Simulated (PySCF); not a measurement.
Precursor series Sc N(CH3)2-Br. Gas-phase values, no solvent. One relaxed conformer stands for each flexible species; it need not be the lowest.

The numbers are results of PBE-D3(BJ)/def2-TZVP // PBE-D3(BJ)/def2-SVP (PySCF), not measurements. All candidates: neutral, multiplicity 1. 

The LUMO is -2.49 eV and the HOMO is -5.10 eV. The HOMO–LUMO gap is 2.61 eV.

### Question
Say which member has these values.
(A) [Sc(N(CH3)2)(Br)2]
(B) [Sc(Br)3]
(C) [Sc(N(CH3)2)3]
(D) [Sc(N(CH3)2)2(Br)]

### Answer
D, [Sc(N(CH3)2)2(Br)]. The others give [Sc(N(CH3)2)(Br)2]: -3.28 eV, -5.85 eV, 2.56 eV; [Sc(Br)3]: -4.23 eV, -7.33 eV, 3.10 eV; [Sc(N(CH3)2)3]: -1.94 eV, -4.42 eV, 2.49 eV
